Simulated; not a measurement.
Eight cases of bond dissociation energy of first-row species (electronic energies, kcal/mol), geometries: B3LYP-D3(BJ)/def2-TZVP. Functionals by the program in def2-TZVPD; columns hold the difference against the high level (AFQMC by cisd_afqmc): A = CCSD(T)/CBS(cc-pVQZ,cc-pV5Z) + [CCSDT(Q) - CCSD(T)]/cc-pV5Z + [FCI - CCSDT(Q)]/cc-pVDZ + core + X2C; B = CCSD(T)/CBS(cc-pVQZ,cc-pV5Z) + [CCSDT(Q) - CCSD(T)]/cc-pVDZ + core + X2C; C = CCSD(T)/CBS(cc-pVTZ,cc-pVQZ) + [CCSDT(Q) - CCSD(T)]/cc-pVDZ + core + X2C. The cases were drawn at random from those of this class that have a high level and all functionals, leaving out states under which another spin lies or may lie. Left out are anions, K, Ca, elements past Kr, ionisation of Li, Na and Mg, pi-pi* triplets of linear molecules and other triplets made from a closed-shell parent. Runs that doubt their state, and full CI more than 15 mEh from coupled cluster, are set aside; a case stays where another high level and all functionals remain. AFQMC serves as high level only in triple zeta or larger, with a steady walk, a bar under 0.8 kcal/mol and agreement with other high levels or trials where they ran; where none ran, an unstable determinant or (outside 3d species) a high T1 diagnostic also bars it, so strongly correlated cases are thinned. No case was kept or dropped by the size of a functional's miss. Each difference is the functional minus the high level; affinities count positive where energy is released, gaps as the second state minus the first. Radicals and triplets start from unrestricted determinants; spin-orbit coupling is neglected. CBS(X,Y): correlation extrapolated as X^-3, Hartree-Fock from the larger set (Q,5: extrapolated as (X+1)exp(-9√X)). A bracket is a step between two methods taken in the basis named. Functionals run without relativity, which enters their misses. '+ core + X2C': CCSD(T) terms for core correlation (cc-pwCVTZ) and scalar relativity (cc-pVTZ-DK). Full CI freezes restricted core orbitals, also for open shells; the composite that ends in it estimates full CI at the basis-set limit. Where a partner has so few electrons that a lower coupled-cluster level is exact, that level stands in.

| case | level | value |
|---|---|---|
| H2O (SMILES O) → HO (SMILES [OH], doublet) + H (doublet) | A | 125.8 |
| C2H5N (SMILES C1NC1) → C2H4N (SMILES C1C[N]1, doublet) + H (doublet) | C | 101.8 |
| C2H4O (SMILES C1CO1) → C2H3O (SMILES [CH]1CO1, doublet) + H (doublet) | B | 111.0 |
| C2H6O (SMILES CCO) → CH3 (SMILES [CH3], doublet) + CH3O (SMILES [CH2]O, doublet) | C | 93.8 |
| CH4O (methanol, SMILES CO) → CH3O (SMILES [CH2]O, doublet) + H (doublet) | B | 103.5 |
| C3H4 (SMILES C1=CC1) → C3H3 (SMILES [CH]1C=C1, doublet) + H (doublet) | B | 107.1 |
| C2H4O2 (SMILES CC(=O)O) → CHO2 (SMILES O=[C]O, doublet) + CH3 (SMILES [CH3], doublet) | C | 101.3 |
| C2H7N (SMILES C(N)C) → C2H6N (SMILES NC[CH2], doublet) + H (doublet) | C | 109.5 |

Q: Predict the difference of PBE, B3LYP, PBE0 for each case and sum up.

A: 
```
case                                                                                    PBE  B3LYP  PBE0
-------------------------------------------------------------------------------------  ----  -----  ----
H2O (SMILES O) → HO (SMILES [OH], doublet) + H (doublet)                               -2.1   -3.9  -5.2
C2H5N (SMILES C1NC1) → C2H4N (SMILES C1C[N]1, doublet) + H (doublet)                   -5.5   -4.6  -5.5
C2H4O (SMILES C1CO1) → C2H3O (SMILES [CH]1CO1, doublet) + H (doublet)                  -5.6   -2.9  -4.2
C2H6O (SMILES CCO) → CH3 (SMILES [CH3], doublet) + CH3O (SMILES [CH2]O, doublet)       -3.8   -7.8  -4.2
CH4O (methanol, SMILES CO) → CH3O (SMILES [CH2]O, doublet) + H (doublet)               -5.2   -3.0  -4.6
C3H4 (SMILES C1=CC1) → C3H3 (SMILES [CH]1C=C1, doublet) + H (doublet)                  -4.7   -3.1  -4.6
C2H4O2 (SMILES CC(=O)O) → CHO2 (SMILES O=[C]O, doublet) + CH3 (SMILES [CH3], doublet)  -3.9   -7.2  -3.0
C2H7N (SMILES C(N)C) → C2H6N (SMILES NC[CH2], doublet) + H (doublet)                   -5.1   -3.2  -4.4
```
PBE: mean -4.5, mean absolute 4.5, median absolute 4.9, largest -5.6; B3LYP: mean -4.5, mean absolute 4.5, median absolute 3.5, largest -7.8; PBE0: mean -4.5, mean absolute 4.5, median absolute 4.5, largest -5.5 kcal/mol. PBE lies above in 0 and below in 8 of the eight.
